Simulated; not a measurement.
How a calculation on Be3Cd (P1, 8 atoms in the cell) responds to its settings

```yaml
crystal:
  lattice:
    - [5.21979, 0.00000, 0.00000]
    - [-2.60990, 4.52047, 0.00000]
    - [0.00000, 0.00000, 4.18668]
  atoms:
    - { symbol: Be, position: [0.84094, 0.68709, 0.26117] }
    - { symbol: Be, position: [0.16040, 0.83001, 0.75749] }
    - { symbol: Be, position: [0.31948, 0.16238, 0.25171] }
    - { symbol: Be, position: [0.16700, 0.32085, 0.74804] }
    - { symbol: Be, position: [0.84178, 0.15421, 0.24085] }
    - { symbol: Be, position: [0.68000, 0.85165, 0.74006] }
    - { symbol: Cd, position: [0.33129, 0.65824, 0.24568] }
    - { symbol: Cd, position: [0.65911, 0.33557, 0.75499] }
```

Base run A: LDA (PW92), default PAW files made with PBE, self-consistent single point.

Its settings: kpoints.mp_grid.grid = 6 6 7; kpoints.mp_grid.shift = 0.5 0.5 0.5; hamiltonian.xc = lda; hamiltonian.pseudopotentials = {kind: paw} (the program's default PAW files); scf.occupations.method = cold; scf.occupations.width = 0.1 eV.

The starting cell was generated: these elements placed on a structure prototype, without a prior relaxation; it need not be a known phase or ordering of this composition. Its atoms were displaced at random. In the base run, with a pressure of about -12 GPa the cell is away from its equilibrium volume at this level. The program's pressure includes its estimate of the finite-basis (Pulay) stress.

ΔF is the free energy per atom less that of run A. 

Run A gave: pressure (GPa) -12.27; largest force (eV/Å) 0.578; iterations 6.

Runs:
- B: scf.mixing.algorithm, scf.mixing.beta = broyden, 0.02
- C: scf.mixing.algorithm, scf.mixing.beta = broyden, 0.05
- D: scf.mixing.algorithm, scf.mixing.beta = broyden, 0.1
- E: scf.mixing.algorithm, scf.mixing.beta = broyden, 0.2
- F: scf.mixing.algorithm, scf.mixing.beta = broyden, 0.3
- G: scf.mixing.algorithm, scf.mixing.beta = broyden, 0.5
- H: scf.mixing.algorithm, scf.mixing.beta = broyden, 0.7
- I: scf.mixing.algorithm, scf.mixing.beta = broyden, 0.9
- J: scf.mixing.algorithm, scf.mixing.beta = broyden, 1

Which runs reach the base run's state, and which is quickest in iterations?

Runs B, C, D, E, F, G, H, I, J ended on the same solution as A (within 1 meV/atom). The fewest iterations to that state were 6 (A, H, I, J); the most were 12.

| run | ΔF (meV/atom) | pressure (GPa) | largest force (eV/Å) | iterations |
|---|---|---|---|---|
| A | 0.00 | -12.27 | 0.578 | 6 |
| B | 0.00 | -12.27 | 0.578 | 12 |
| C | 0.00 | -12.27 | 0.578 | 11 |
| D | 0.00 | -12.27 | 0.578 | 11 |
| E | 0.00 | -12.27 | 0.578 | 10 |
| F | 0.00 | -12.27 | 0.578 | 9 |
| G | 0.00 | -12.27 | 0.578 | 7 |
| H | 0.00 | -12.27 | 0.578 | 6 |
| I | 0.00 | -12.27 | 0.578 | 6 |
| J | 0.00 | -12.27 | 0.578 | 6 |

Keys are those of the program.
